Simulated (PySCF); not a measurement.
Gas-phase reaction: GeF4 + GeH2F2 = 2 GeF2 + 2 HF

Method: PySCF energies plus ideal-gas RRHO corrections (1 bar). † marks an energy on the PBE0/def2-TZVP geometry and frequencies. MP2 and CCSD(T) freeze the core. All species are closed-shell singlets. Ge: all electrons, no relativistic terms. GeH2F2: computed as isolated molecules; such fragments, hydroxides, amides, oligomers or adducts are transient or little studied in the gas. MP2 isn't extrapolated to the basis-set limit. CCSD(T) isn't extrapolated to the basis-set limit.

```json
[
 {"level": "CCSD(T)/def2-SVP†", "ΔH°(298 K), kJ": "219"},
 {"level": "CCSD(T)/def2-TZVPP†", "ΔH°(298 K), kJ": "…"},
 {"level": "HF/def2-TZVP†", "ΔH°(298 K), kJ": "233"},
 {"level": "M06-2X/def2-TZVP†", "ΔH°(298 K), kJ": "…"},
 {"level": "MP2/def2-SVP†", "ΔH°(298 K), kJ": "…"},
 {"level": "PBE/def2-TZVP†", "ΔH°(298 K), kJ": "138"},
 {"level": "PBE0/def2-QZVP†", "ΔH°(298 K), kJ": "168"},
 {"level": "ωB97M-V/def2-TZVP†", "ΔH°(298 K), kJ": "…"}
]
```

Question: Some entries are withheld; supply them.

Answer: 
- CCSD(T)/def2-TZVPP†, ΔH°(298 K), kJ: 207
- M06-2X/def2-TZVP†, ΔH°(298 K), kJ: 232
- MP2/def2-SVP†, ΔH°(298 K), kJ: 248
- ωB97M-V/def2-TZVP†, ΔH°(298 K), kJ: 168
